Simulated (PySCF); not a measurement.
BeF, SMILES [F][Be+], charge +1. Atoms are numbered in the order given.

```xyz
2

Be     0.0000     0.0000    -0.9123
F      0.0000     0.0000     0.4055
```
Charge +1, spin multiplicity 1.

Coordinates come from a PBE0-D3(BJ)/def2-TZVPD optimisation. The spin state was assumed, not searched.

The numbers are results of HF/pcSseg-2 (PySCF), not measurements.

GIAO shieldings, no solvent; atoms alike by connectivity are averaged. δ = σ(ref) − σ: ¹⁹F against CFCl3 (σ = 237.3 ppm), references at their B3LYP-D3(BJ)/def2-TZVP geometries, non-relativistic.

Computed chemical shifts:
| nucleus | atoms | count | δ (ppm) |
|---|---|---|---|
| ¹⁹F | F2 | 1 | -87.5 |
